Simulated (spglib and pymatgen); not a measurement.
Simulated powder pattern, Cu Kα, λ = 1.54184 Å (kinematic, ideal powder, no thermal factors, no anomalous dispersion; the 14 strongest lines at most, above 1 %, up to 2θ = 90°):

```
2θ (°)  I/Imax (%)
------  ----------
7.48            40
27.05           87
31.07           84
31.16           33
31.66           40
34.15           38
34.95          100
37.67           68
38.23           29
42.50           57
46.27           45
50.27           26
57.38           34
66.29           29
```

Task: Pick the candidate that matches the pattern.
A. Pr6CdFe13, I4/mcm (No. 140), a = b = 8.1175 Å, c = 23.6243 Å, α = β = γ = 90.00°
B. Pr6Fe13Sn, I4/mcm (No. 140), a = b = 8.0756 Å, c = 23.7423 Å, α = β = γ = 90.00°
C. Pr2FeGe4, Amm2 (No. 38), a = 4.2830 Å, b = 4.3319 Å, c = 16.3138 Å, α = β = γ = 90.00°
D. Pr6Fe13Bi, I4/mcm (No. 140), a = b = 8.1393 Å, c = 23.8337 Å, α = β = γ = 90.00°

Result: A, Pr6CdFe13, I4/mcm (No. 140), a = b = 8.1175 Å, c = 23.6243 Å, α = β = γ = 90.00°

Other candidates: Pr6Fe13Bi, DFT-relaxed, Materials Project mp-1197734; Pr2FeGe4, DFT-relaxed, Materials Project mp-1219958; Pr6Fe13Sn, DFT-relaxed, Materials Project mp-1197173.

Structure: Materials Project mp-1202860, relaxed with DFT. Analysis: spglib and pymatgen, 0.01 Å.
